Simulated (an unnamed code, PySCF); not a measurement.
Wanted: the gas-phase enthalpy of formation of N#CC#N at 298 K. Reaction (SMILES): N#CC#N + 2 C (CH4) -> 2 C#N (CHN) + CC (C2H6) [ethane]; bond separation energy.

Geometries: B3LYP-D3(BJ)/def2-TZVP minima from the unnamed code. Valence correlation only, unless marked. UHF or UKS for open shells. Spin-orbit coupling is left out. Non-relativistic. CBS(X,Y): correlation extrapolated as X^-3; Hartree-Fock from the larger set. The bracket is a focal-point correction in the basis named. Unstable Hartree-Fock reference: N#CC#N. Thermal terms are rigid-rotor harmonic-oscillator values from B3LYP-D3(BJ) frequencies (PySCF) at 298.15 K and 1 atm. 1 Eh = 627.5095 kcal/mol. PBE is always shown; the other two functionals were drawn at random. The atomisation route leaves out scalar relativity and anharmonic zero-point terms, the atoms' spin-orbit terms, and in the frozen-core level the core correlation. Atomic data: G2/97 table in ASE.

Tabulated enthalpies of formation of the partners: C#N (CHN) 30.9 kcal/mol, ATcT 1.112; C (CH4) -17.8 kcal/mol, ATcT 1.112; CC (C2H6) -20.0 kcal/mol, ATcT 1.112.

```
level                                                       computed ΔH of the reaction (kcal/mol)  ΔHf by atomisation and measured atoms (kcal/mol)
----------------------------------------------------------  --------------------------------------  ------------------------------------------------
PBE/def2-TZVPD (unnamed code)                                                                        9.9                                              37.4
r2SCAN-D4/def2-TZVPD (unnamed code + dftd4)                                                          8.8                                              77.4
B3LYP-D3(BJ)/def2-TZVPD (unnamed code + dftd3)                                                       7.2                                              69.8
RI-MP2/CBS(cc-pVTZ,cc-pVQZ)+[CCSD(T)-MP2]/cc-pVTZ (unnamed code)                                     3.3                                              77.6
```

Question: Derive ΔHf from the reaction at each level, and compare how far the levels part by the two routes.

Answer: 
The partners sum to 77.4 kcal/mol (products minus other reactants), so ΔHf = (77.4 - ΔH):
- PBE/def2-TZVPD: 67.5; errors -6.6 by the reaction, -36.7 by atomisation
- r2SCAN-D4/def2-TZVPD: 68.6; errors -5.5 by the reaction, +3.3 by atomisation
- B3LYP-D3(BJ)/def2-TZVPD: 70.2; errors -3.9 by the reaction, -4.3 by atomisation
- RI-MP2/CBS(cc-pVTZ,cc-pVQZ)+[CCSD(T)-MP2]/cc-pVTZ: 74.1; errors +0.0 by the reaction, +3.5 by atomisation
All levels span 6.6 kcal/mol by the reaction and 40.2 by atomisation; without PBE they span 5.5 and 7.8. The errors are against the measured 74.1 kcal/mol (ATcT 1.112).
